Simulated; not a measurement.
In doubt: one-shot GW on d or f shells is unsure, so the values of those runs are not to be relied on.

Consider the optical edge of Cs2AgAsF6 (Fm-3m).

Symmetry: Fm-3m, No. 225, cubic system. Conventional cell: a = 9.195 Å, b = 9.195 Å, c = 9.195 Å, α = 90.00°, β = 90.00°, γ = 90.00°. Cs has 12 F at 3.26 Å nearest. Nearest to Ag lie 6 F at 2.51 Å. As has 6 F at 2.08 Å nearest. Nearest to F lie 1 As at 2.08 Å and 1 Ag at 2.51 Å and 4 Cs at 3.26 Å. Farther neighbours and most contacts between anions are not listed.

```xyz
10
Lattice="0.0000 4.5976 4.5976 4.5976 0.0000 4.5976 4.5976 4.5976 0.0000" Properties=species:S:1:pos:R:3 pbc="T T T"
Cs    6.8964    6.8964    6.8964
Cs    2.2988    2.2988    2.2988
Ag    4.5976    4.5976    4.5976
As    0.0000    0.0000    0.0000
F     2.0847    4.5976    4.5976
F     4.5976    4.5976    2.0847
F     7.1105    4.5976    4.5976
F     4.5976    2.0847    4.5976
F     4.5976    7.1105    4.5976
F     4.5976    4.5976    7.1105
```

The cell and positions are those that the Materials Project relaxed with its own functionals (PBE, PBE+U or r2SCAN), kept fixed. Spin-orbit coupling is left out unless a run names it.

A Bethe-Salpeter run (PBE orbitals; 4×4×4 mesh, bands v20 to c7, scissors 1.916 eV, screening to 150 eV, broadening 0.15 eV) has a direct gap of 5.17 eV among its transition levels and RPA ε∞ of 2.93.

Question: Predict the lowest singlet and triplet excitons.

The lowest singlet lies at 3.395 eV, 1.773 eV below the direct gap of 5.168 eV; it is dark (under 2 % of the strongest listed), and the first strong state is at 4.276 eV. The lowest triplet lies 423 meV below the lowest singlet, which need not be its partner. Averaged over the axes and within the window, the tallest peak of ε₂ lies at 6.8 eV without the electron-hole interaction and at 4.3 eV with it (not always the same feature), and its height goes from 3.1 to 4.5; the share of the area under ε₂ that lies below the direct gap goes from 7 % (broadening alone) to 27 %. One cell of this mesh carries a screened Coulomb term of about 0.60 eV (Madelung constant of a cube times e² over ε∞ and the supercell's size), and the binding is 2.9 times that, so the term does not set it; only a second mesh can show it settled.

Limits: static screening, a rigid shift from a G0W0 run not at the basis limit; d shell near the gap, gap tends to lie low; no spin-orbit coupling.

Measured cost: 41 s on 1 × NVIDIA H100 80GB HBM3 (shared by up to 6 runs) with 2 threads of AMD EPYC 7R13 (Zen 3), shared host (G0W0 and BSE, PBE, Cs2AgAsF6, 10 atoms, k-mesh 4×4×4, cutoff 420 eV, 315 empty bands, screening cutoff 150 eV, plasmon pole).

[Paths, hosts, dates, memory and timing lines, banners, echoed tables and standing remarks are left out of the program output.]

[Logs are printed without paths, hosts, clocks, repeated set-up lines and the standing remarks that a program may print on its own settings, such as how far it seeks lower states.]

[Runs of the session that timed out or met a known fault of the program may be left out.]

[Cells called generated may have been cut or substituted from an entry of the Crystallography Open Database or the Materials Project.]

[Hosts, paths, dates, database ids (printed as entryN), source tags and the programs' standing remarks are cut or masked in the printed files.]
